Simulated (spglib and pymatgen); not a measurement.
The cell below is in an arbitrary setting: basis, origin, orientation and order of atoms are not standard.

```
CELL_PARAMETERS angstrom
      0.00000    -8.76368     0.00000
      2.93164    -4.38184     0.00000
      0.38570    -4.38184     5.47869
ATOMIC_POSITIONS crystal
  Cu 0.37139 0.80197 0.87007
  Cu 0.04159 0.80197 0.87007
  Na 0.52231 0.30197 0.37007
  Na 0.89067 0.30197 0.37007
  O  0.94957 0.15642 0.02946
  O  0.73146 0.64022 0.65380
  O  0.05954 0.64022 0.65380
  O  0.35344 0.96372 0.08634
  O  0.46341 0.44752 0.71068
  O  0.68152 0.96372 0.08634
  Te 0.70649 0.80197 0.87007
```

**Question.** What is the symmetry of this crystal? Give space group, standard cell and sites.

**Answer.** Monoclinic, point group 2/m, Pearson symbol mS22; the primitive cell holds 11 atoms. Sites, in one of the equivalent choices of origin:

Space group C2/m (No. 12); a = 5.863 Å, b = 8.764 Å, c = 6.041 Å, α = 90.00°, β = 114.92°, γ = 90.00°

```csv
atom,site,symmetry,x,y,z
Na,4g,2,0.0000,0.1842,0.0000
Cu,4h,2,0.5000,0.1649,0.5000
Te,2c,2/m,0.5000,0.5000,0.5000
O,4i,m,0.2431,0.0000,0.3406
O,8j,1,0.3110,0.3360,0.2837
```

Coordinates from mp-551283 of the Materials Project (computed, not measured). Worked out with spglib and pymatgen to 0.01 Å.
